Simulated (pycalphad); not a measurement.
CALPHAD calculation (pycalphad, COST 507 light-alloy database (1999)), 1 atm. The database dates from 1999; later assessments differ in places, in temperatures and in the compounds included. Phase fractions are per mole of atoms.

Question: Give the equilibrium state of Zr-3.46Sn (at.%) at 627 °C.

Answer: 
```
T = 900.00 K, P = 101325 Pa, N = 1 mol of atoms
G = -55141 J/mol, H = 9626 J/mol, S = 71.96 J/(mol K)  (SER reference)
chemical potentials (J/mol): Zr -46230, Sn -303790
phase             fraction      x(Zr)      x(Sn)
HCP_A3              0.8592     0.9925     0.0075
SNZR4               0.1408     0.8000     0.2000
```

Question: Give the equilibrium state of Zr-3.46Sn (at.%) at 977 °C.

Answer: 
```
T = 1250.00 K, P = 101325 Pa, N = 1 mol of atoms
G = -82808 J/mol, H = 27302 J/mol, S = 88.09 J/(mol K)  (SER reference)
chemical potentials (J/mol): Zr -73851, Sn -332737
phase             fraction      x(Zr)      x(Sn)
BCC_A2              0.8505     0.9695     0.0305
HCP_A3              0.1495     0.9421     0.0579
```

Database names, with the compositions (at.%) that they take in these runs: SNZR4: Zr 80 Sn 20. BCC_A2 is bcc; HCP_A3 is hcp.
